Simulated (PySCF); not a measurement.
A small calculation by hand: oscillator strength and radiative lifetime

Ga(H)(Et)(OH) (C2H7GaO), SMILES C[CH2][GaH][OH].

Geometry optimised at B3LYP-D3(BJ)/def2-SVP. The structure was generated by enumeration; whether it is a known compound was not checked. Other conformers were not sampled.

TDA-B3LYP/def2-SVPD (PySCF 2.14.0) puts the first singlet state with f over 0.02 at 6.27 eV (vertical), with the transition dipole (-0.034, 0.464, 0.000) in atomic units.

Task: Find the oscillator strength, the wavelength and the radiative lifetime that this transition would have in vacuum if emission retraced absorption.

Result: 
|μ|² = 0.2165 au, so |μ| = 1.18 D. ΔE = 6.27/27.211 = 0.2304 hartree. f = (2/3) ΔE |μ|² = 0.033 (the program prints 0.033).
λ = 1239.84/6.27 = 198 nm; ν = 50571 cm⁻¹.
Einstein's coefficient A = 0.6670 ν² f s⁻¹ (ν in cm⁻¹) = 5.7e7 s⁻¹, so τ = 1/A = 18 ns. This state is S2; the lower singlet has f = 0.000. The figure is the radiative limit of this one transition; relaxation, internal conversion, crossing to triplets and a medium change what is measured.
